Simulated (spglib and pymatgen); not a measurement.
A powder of LaSiI is trigonal.

Simulated powder pattern, Cu Kα, λ = 1.54184 Å (kinematic, ideal powder, no thermal factors, no anomalous dispersion; the 18 strongest lines at most, above 1 %, up to 2θ = 90°):

```tsv
2θ (°)	I/Imax (%)
14.63	17
25.34	68
28.42	52
29.51	8.7
32.97	100
42.64	46
44.83	16
44.91	11
50.25	10
52.04	9.5
52.70	10
54.93	23
63.65	23
67.97	8.4
69.46	7.9
71.92	21
75.21	8.2
78.05	7.7
```

Task: Assign Miller indices and find the cell.

Result: Centring P, a = b = 4.241 Å, c = 12.109 Å, α = β = 90.00°, γ = 120.00°. Lines: 14.63° (0002), 25.34° (1 0 -1 1), 28.42° (1 0 -1 2)+(0 1 -1 2), 29.51° (0004), 32.97° (0 1 -1 3)+(1 0 -1 3), 42.64° (1 1 -2 0), 44.83° (0 1 -1 5)+(1 0 -1 5), 44.91° (0006), 50.25° (0 2 -2 1), 52.04° (0 2 -2 2)+(2 0 -2 2), 52.70° (1 1 -2 4), 54.93° (2 0 -2 3)+(0 2 -2 3), 63.65° (1 1 -2 6), 67.97° (2 1 -3 1), 69.46° (2 1 -3 2)+(1 2 -3 2), 71.92° (1 2 -3 3)+(2 1 -3 3), 75.21° (0 1 -1 9)+(1 0 -1 9), 78.05° (3 0 -3 0). The structure behind the pattern has space group P-3m1 (No. 164); the lines alone need not fix it.

Coordinates from mp-1206265 of the Materials Project (computed, not measured). Analysis: spglib and pymatgen, 0.01 Å.
